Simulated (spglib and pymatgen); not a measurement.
Pr(SiRh)2: a form to analyse

```cif
data_Pr2Rh4Si4
_chemical_formula_sum 'Pr2 Si4 Rh4'
_space_group_name_H-M_alt 'I4/mmm'
_space_group_IT_number 139
_space_group_name_Hall '-I 4 2'
_cell_length_a 4.10648
_cell_length_b 4.10648
_cell_length_c 10.18233
_cell_angle_alpha 90.000
_cell_angle_beta 90.000
_cell_angle_gamma 90.000
loop_
_atom_site_label
_atom_site_type_symbol
_atom_site_symmetry_multiplicity
_atom_site_Wyckoff_symbol
_atom_site_fract_x
_atom_site_fract_y
_atom_site_fract_z
_atom_site_occupancy
Pr1 Pr 2 a 0.00000 0.00000 0.00000 1
Si1 Si 4 e 0.00000 0.00000 0.37338 1
Rh1 Rh 4 d 0.00000 0.50000 0.25000 1
```

### Question
List the strongest reflections for Cu Kα1 radiation (λ = 1.54056 Å).

### Answer
Simulated powder pattern, Cu Kα1, λ = 1.54056 Å (kinematic, ideal powder, no thermal factors, no anomalous dispersion; the 30 strongest lines at most, above 1 %, up to 2θ = 90°):

```
2θ (°)  d (Å)  I/Imax (%)    hkl
------  -----  ----------  -----
17.40   5.091         7.1  (002)
23.34   3.808          23  (101)
34.25   2.616          30  (103)
35.23   2.546          18  (004)
35.56   2.522         100  (112)
44.07   2.053          37  (200)
47.46   1.914         5.6  (114)
47.72   1.904         1.8  (202)
49.95   1.824         9.6  (105)
50.45   1.807         6.0  (211)
56.97   1.615          13  (213)
57.63   1.598          17  (204)
63.43   1.465          18  (116)
64.08   1.452          12  (220)
68.36   1.371         1.1  (107)
68.78   1.364         7.3  (215)
69.19   1.357         1.2  (301)
74.48   1.273         3.7  (008)
74.71   1.269         3.0  (303)
75.29   1.261         7.5  (224)
75.49   1.258          21  (312)
83.50   1.157         2.0  (314)
84.99   1.140         1.3  (217)
85.38   1.136         2.1  (305)
85.77   1.132         1.3  (321)
```

Structure: Materials Project mp-4815, relaxed with DFT. Analysis: spglib and pymatgen, 0.01 Å.
